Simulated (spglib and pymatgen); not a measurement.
**Pr10C4Br15 in P-1**

```cif
data_C4Br15Pr10
_chemical_formula_sum 'Pr10 C4 Br15'
_space_group_name_H-M_alt 'P-1'
_space_group_IT_number 2
_space_group_name_Hall '-P 1'
_cell_length_a 9.21909
_cell_length_b 10.21503
_cell_length_c 11.13761
_cell_angle_alpha 70.314
_cell_angle_beta 66.265
_cell_angle_gamma 70.804
loop_
_atom_site_label
_atom_site_type_symbol
_atom_site_symmetry_multiplicity
_atom_site_Wyckoff_symbol
_atom_site_fract_x
_atom_site_fract_y
_atom_site_fract_z
_atom_site_occupancy
Pr1 Pr 2 i 0.66550 0.24810 0.16910 1
Pr2 Pr 2 i 0.17070 0.42970 0.04600 1
Pr3 Pr 2 i 0.07910 0.17880 0.88710 1
Pr4 Pr 2 i 0.24730 0.54000 0.64350 1
Pr5 Pr 2 i 0.02840 0.10280 0.26530 1
C1 C 2 i 0.87970 0.35900 0.17170 1
C2 C 2 i 0.95590 0.29550 0.06160 1
Br1 Br 1 e 0.50000 0.50000 0.00000 1
Br2 Br 2 i 0.13300 0.81410 0.46670 1
Br3 Br 2 i 0.25790 0.02790 0.64340 1
Br4 Br 2 i 0.33710 0.16590 0.22100 1
Br5 Br 2 i 0.45150 0.36770 0.41430 1
Br6 Br 2 i 0.05330 0.55670 0.29800 1
Br7 Br 2 i 0.23500 0.90690 0.06190 1
Br8 Br 2 i 0.38820 0.27060 0.81650 1
```

How many optical modes are there at Γ, of which symmetry, and which show in IR and Raman spectra?

Point group -1, 29 atoms in the primitive cell, 87 modes. Γ = 42Ag + 45Au. Acoustic: 3Au. IR active: 42Au. Raman active: 42Ag. Silent: none. (Labels as in phonopy's character tables, standard setting.)

Structure: Materials Project mp-862839, relaxed with DFT. Worked out with spglib and pymatgen to 0.01 Å.
